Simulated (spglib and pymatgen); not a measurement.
Re$_{2}$Os(Se$_{2}$Cl)$_{2}$ structure problem

This cell was written in a non-standard basis with a shifted origin.

```
Re2Os(Se2Cl)2
1.0
    0.95761   -14.38707    -6.43888
    4.03104    14.14535    14.01681
   -7.33601     7.97492     5.55638
Cl Os Re Se
8 4 8 16
Direct
  0.82717   0.89139   0.93928
  0.42597   0.18279   0.51048
  0.26427   0.64609   0.09138
  0.89857   0.82869   0.62168
  0.00807   0.33749   0.00788
  0.35457   0.24549   0.82808
  0.98887   0.42809   0.35838
  0.24507   0.73669   0.44188
  0.71037   0.69239   0.09428
  0.54277   0.38179   0.35548
  0.30217   0.94359   0.95658
  0.95097   0.13059   0.49318
  0.78877   0.16039   0.13368
  0.34307   0.38589   0.98358
  0.37097   0.45479   0.14248
  0.78867   0.20999   0.28618
  0.88217   0.61939   0.30728
  0.46437   0.91379   0.31608
  0.46447   0.86419   0.16358
  0.91007   0.68829   0.46618
  0.93277   0.07779   0.33308
  0.03077   0.16629   0.03818
  0.52217   0.32399   0.19928
  0.01287   0.66879   0.00018
  0.32037   0.99639   0.11668
  0.06207   0.61149   0.65888
  0.19107   0.46269   0.79088
  0.62997   0.84659   0.50918
  0.57857   0.45879   0.50308
  0.31007   0.89689   0.81818
  0.22237   0.90789   0.41158
  0.73097   0.75019   0.25048
  0.24027   0.40539   0.44958
  0.62317   0.22759   0.94058
  0.94307   0.17729   0.63158
  0.67457   0.61539   0.94668
```

Determine the space group and list the independent atoms.

Triclinic, point group -1, Pearson symbol aP36; the primitive cell holds 36 atoms. Sites, in one of the equivalent choices of origin:

Space group P-1 (No. 2); a = 9.076 Å, b = 9.087 Å, c = 12.177 Å, α = 85.21°, β = 88.14°, γ = 63.38°

| atom | site | symmetry | x | y | z |
|---|---|---|---|---|---|
| Re | 2i | 1 | 0.3488 | 0.6323 | 0.3910 |
| Re | 2i | 1 | 0.5823 | 0.3267 | 0.4091 |
| Re | 2i | 1 | 0.8767 | 0.0389 | 0.1301 |
| Re | 2i | 1 | 0.1729 | 0.0108 | 0.0721 |
| Os | 2i | 1 | 0.3447 | 0.4285 | 0.5591 |
| Os | 2i | 1 | 0.0935 | 0.7691 | 0.0374 |
| Se | 2i | 1 | 0.6317 | 0.2454 | 0.0207 |
| Se | 2i | 1 | 0.5783 | 0.5303 | 0.2521 |
| Se | 2i | 1 | 0.9593 | 0.2655 | 0.1573 |
| Se | 2i | 1 | 0.1905 | 0.1939 | 0.9096 |
| Se | 2i | 1 | 0.1292 | 0.7250 | 0.5383 |
| Se | 2i | 1 | 0.2869 | 0.3913 | 0.3657 |
| Se | 2i | 1 | 0.1402 | 0.8237 | 0.2304 |
| Se | 2i | 1 | 0.5744 | 0.1389 | 0.5729 |
| Cl | 2i | 1 | 0.3910 | 0.0287 | 0.1622 |
| Cl | 2i | 1 | 0.6996 | 0.0811 | 0.2981 |
| Cl | 2i | 1 | 0.2084 | 0.4804 | 0.0836 |
| Cl | 2i | 1 | 0.1457 | 0.3463 | 0.6319 |

Structure: Materials Project mp-1219275, relaxed with DFT. Analysis: spglib and pymatgen, 0.01 Å.
